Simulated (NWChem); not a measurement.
# C2H4OS; SMILES CSC=O

```xyz
8

C      1.0984     1.1267     0.0000
S     -0.6684     0.6932     0.0000
C     -0.5172    -1.0803     0.0000
O      0.5260    -1.6995     0.0000
H      1.5911     0.7167    -0.9015
H      1.1589     2.2302     0.0000
H      1.5911     0.7167     0.9015
H     -1.5360    -1.5592     0.0000
```
Atoms are numbered in this order, from 1.

This is a stationary point of PBE-D3(BJ)/def2-SVP (NWChem), point group Cs. 

Is it a minimum? If not, what does it relax to?

No. It has an imaginary frequency of 75i cm⁻¹. Following that mode (on a finer grid) lowers the energy by 0.6 kcal/mol and ends, with real frequencies alone, at point group Cs:
```xyz
8

C      1.1142     1.1376     0.1038
S     -0.6132     0.6411     0.3767
C     -0.5190    -1.0719    -0.1129
O      0.4669    -1.6591    -0.5062
H      1.6512     0.2405    -0.2678
H      1.1551     1.9479    -0.6477
H      1.5577     1.4831     1.0561
H     -1.5303    -1.5504    -0.0044
```
